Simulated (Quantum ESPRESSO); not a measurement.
# Quantum ESPRESSO run on As (R-3m, 2 atoms in the cell): self-consistent single point

Level of theory: PBE, PSlibrary ultrasoft (PBE) pseudopotentials (plane waves; Quantum ESPRESSO).

The input file:

```fortran
&control
   calculation = 'scf'
   prefix = 'run'
   outdir = './work'
   pseudo_dir = './'
   tprnfor = .true.
   tstress = .true.
/
&system
   ibrav = 0
   nat = 2
   ntyp = 1
   ecutwfc = 30
   ecutrho = 180
   occupations = 'smearing'
   smearing = 'fermi-dirac'
   degauss = 0.0073499
/
&electrons
   conv_thr = 1.0d-10
/
ATOMIC_SPECIES
As    74.9216  As.pbe-n-rrkjus_psl.1.0.0.UPF
ATOMIC_POSITIONS crystal
As    0.2317160000    0.2317160000    0.2317160000
As    0.7730000000    0.7730000000    0.7730000000
K_POINTS automatic
6 6 6  0 0 0
CELL_PARAMETERS bohr
   6.9896543749    -3.5704485121     0.0000002686
   6.9896543749     3.5704485121     0.0000002686
   5.1658010797     0.0000000000     5.9091344598
```

Output (repeated stretches shortened):

```
     Message from routine setup:
     using ibrav=0 with symmetry is DISCOURAGED, use correct ibrav instead
     G-vector sticks info
     --------------------
     sticks:   dense  smooth     PW     G-vecs:    dense   smooth      PW
     Sum         715     481    157                12017     6563    1255

     bravais-lattice index     =            0
     lattice parameter (alat)  =       7.8488  a.u.
     unit-cell volume          =     294.9391 (a.u.)^3
     number of atoms/cell      =            2
     number of atomic types    =            1
     number of electrons       =        10.00
     number of Kohn-Sham states=            9
     kinetic-energy cutoff     =      30.0000  Ry
     charge density cutoff     =     180.0000  Ry
     scf convergence threshold =      1.0E-10
     mixing beta               =       0.7000
     number of iterations used =            8  plain     mixing
     Exchange-correlation= PBE
                           (   1   4   3   4   0   0   0)

     crystal axes: (cart. coord. in units of alat)
               a(1) = (   0.890540  -0.454905   0.000000 )
               a(2) = (   0.890540   0.454905   0.000000 )
               a(3) = (   0.658166   0.000000   0.752873 )

     reciprocal axes: (cart. coord. in units 2 pi/alat)
               b(1) = (  0.561457 -1.099131 -0.490829 )
               b(2) = (  0.561457  1.099131 -0.490829 )
               b(3) = ( -0.000000  0.000000  1.328246 )

     ./As.pbe-n-rrkjus_psl.1.0.0.UPF
     Pseudo is Ultrasoft + core correction, Zval =  5.0
     Using radial grid of 1209 points,  4 beta functions with:
     Q(r) pseudized with 0 coefficients

     atomic species   valence    mass     pseudopotential
     As                5.00    74.92160     As( 1.00)

      2 Sym. Ops. (no inversion) found

   Cartesian axes

     site n.     atom                  positions (alat units)
         1        As     tau(   1) = (   0.5652124   0.0000000   0.1744527  )
         2        As     tau(   2) = (   1.8855373   0.0000000   0.5819708  )

     number of k points=    68  Fermi-Dirac smearing, width (Ry)=  0.0073
                       cart. coord. in units 2pi/alat
        k(    1) = (   0.0000000   0.0000000   0.0000000), wk =   0.0092593
        k(    2) = (  -0.0000000   0.0000000   0.2213743), wk =   0.0185185
        k(    3) = (  -0.0000000   0.0000000   0.4427485), wk =   0.0185185
   [... 65 lines left out ...]

     Dense  grid:    12017 G-vectors     FFT dimensions: (  36,  36,  36)

     Smooth grid:     6563 G-vectors     FFT dimensions: (  27,  27,  27)

     Initial potential from superposition of free atoms

     starting charge       9.9995, renormalised to      10.0000

     Self-consistent Calculation

     iteration #  1     ecut=    30.00 Ry     beta= 0.70
     Davidson diagonalization with overlap
     ethr =  1.00E-02,  avg # of iterations =  4.9

     Threshold (ethr) on eigenvalues was too large:
     Diagonalizing with lowered threshold

     Davidson diagonalization with overlap
     ethr =  9.72E-05,  avg # of iterations =  3.0

     total energy              =     -40.90654672 Ry
     estimated scf accuracy    <       0.00969785 Ry

     iteration #  2     ecut=    30.00 Ry     beta= 0.70
     Davidson diagonalization with overlap
     ethr =  9.70E-05,  avg # of iterations =  1.0

     total energy              =     -40.90667858 Ry
     estimated scf accuracy    <       0.00077532 Ry

     iteration #  3     ecut=    30.00 Ry     beta= 0.70
     Davidson diagonalization with overlap
     ethr =  7.75E-06,  avg # of iterations =  1.8

     total energy              =     -40.90669503 Ry
     estimated scf accuracy    <       0.00000398 Ry

   [... 2 blocks of this kind left out ...]

     iteration #  6     ecut=    30.00 Ry     beta= 0.70
     Davidson diagonalization with overlap
     ethr =  6.94E-11,  avg # of iterations =  2.0

     total energy              =     -40.90669682 Ry
     estimated scf accuracy    <          3.5E-09 Ry

     iteration #  7     ecut=    30.00 Ry     beta= 0.70
     Davidson diagonalization with overlap
     ethr =  3.52E-11,  avg # of iterations =  1.0

     End of self-consistent calculation

          k = 0.0000 0.0000 0.0000 (   821 PWs)   bands (ev):

    -7.3890   1.4382   4.8038   5.6051   5.6051   9.4412  10.4255  10.4255
    14.2564

          k =-0.0000 0.0000 0.2214 (   810 PWs)   bands (ev):

    -7.0236   0.3685   4.8472   5.3848   5.5617   9.3786   9.8431   9.9255
    13.2818

   [... 66 blocks of this kind left out ...]

     the Fermi energy is     7.3692 ev

!    total energy              =     -40.90669682 Ry
     estimated scf accuracy    <          2.7E-11 Ry
     smearing contrib. (-TS)   =      -0.00056695 Ry
     internal energy E=F+TS    =     -40.90612988 Ry

     The total energy is F=E-TS. E is the sum of the following terms:
     one-electron contribution =       7.20826740 Ry
     hartree contribution      =       1.36296915 Ry
     xc contribution           =     -22.90969279 Ry
     ewald contribution        =     -26.56767364 Ry

     convergence has been achieved in   7 iterations

     Forces acting on atoms (cartesian axes, Ry/au):

     atom    1 type  1   force =    -0.01272690    0.00000000   -0.00392814
     atom    2 type  1   force =     0.01272690    0.00000000    0.00392814

     Total force =     0.018836     Total SCF correction =     0.000001

          total   stress  (Ry/bohr**3)                   (kbar)     P=        8.49
  -0.00002296   0.00000000  -0.00003921           -3.38        0.00       -5.77
   0.00000000   0.00010409  -0.00000000            0.00       15.31       -0.00
  -0.00003921   0.00000000   0.00009198           -5.77        0.00       13.53

   JOB DONE.
```

The run converged in 7 iterations.

The starting cell has typed, rounded lattice constants, without a prior relaxation at this level. Its lattice was rescaled by up to half a per cent. One atom was moved a little off its site on purpose.
